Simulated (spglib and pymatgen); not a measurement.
Space group P4₂/nmc, origin choice 1 (No. 137); a = 5.3505 Å, b = 5.3505 Å, c = 7.4829 Å, α = 90.00°, β = 90.00°, γ = 90.00°

```json
[
 {"atom": "Gd", "site": "2a", "symmetry": "-4m2", "x": "0.0000", "y": "0.0000", "z": "0.0000"},
 {"atom": "B", "site": "8g", "symmetry": ".m.", "x": "0.3311", "y": "0.0000", "z": "0.3484"},
 {"atom": "Rh", "site": "8g", "symmetry": ".m.", "x": "0.0000", "y": "0.2488", "z": "0.3561"}
]
```

What layers does a cut along (001) meet, and what is the surface unit cell?

Surface mesh 5.350 Å × 5.350 Å, angle 90.0°, area 28.63 Å². The stacking repeats (up to a lateral shift) every 7.483 Å. Layers (atoms within 0.1 Å grouped), per mesh:

```
layer  height (Å)   atoms  gap to next (Å)
-----  ----------  ------  ---------------
1            0.03  B2 Rh2             1.11
2            1.13      Gd             1.11
3            2.24  Rh2 B2             1.53
4            3.77  B2 Rh2             1.11
5            4.88      Gd             1.11
6            5.98  Rh2 B2             1.53
```

The structure is the DFT-relaxed one (GGA, GGA+U or r2SCAN) of Materials Project entry mp-1106078. (spglib and pymatgen; tolerance 0.01 Å.)
